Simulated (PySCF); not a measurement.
Gas-phase reaction: 2 InCl3 + 3 F2 = 2 InF3 + 6 Cl

Energies from PySCF, thermal terms from the rigid-rotor harmonic-oscillator model, ideal gas at 1 bar. † marks an energy on the PBE0/def2-TZVP geometry and frequencies. Open shells (unrestricted): Cl (multiplicity 2); the rest are closed-shell singlets. Spin-orbit splitting is ignored; it lowers the true energy and changes the entropy of Cl. In: scalar-relativistic def2 core potential, no spin-orbit coupling.

| level | ΔH°(298 K), kJ |
|---|---|
| BLYP/def2-TZVP† | -1 |
| HF/def2-TZVP† | … |
| r2SCAN/def2-TZVP† | … |
| LDA/def2-TZVP† | 332 |
| ωB97M-V/def2-TZVP† | 50 |
| ωB97X-V/def2-TZVP† | … |

Some entries are withheld; supply them.


- HF/def2-TZVP†, ΔH°(298 K), kJ: -517
- r2SCAN/def2-TZVP†, ΔH°(298 K), kJ: 51
- ωB97X-V/def2-TZVP†, ΔH°(298 K), kJ: 28
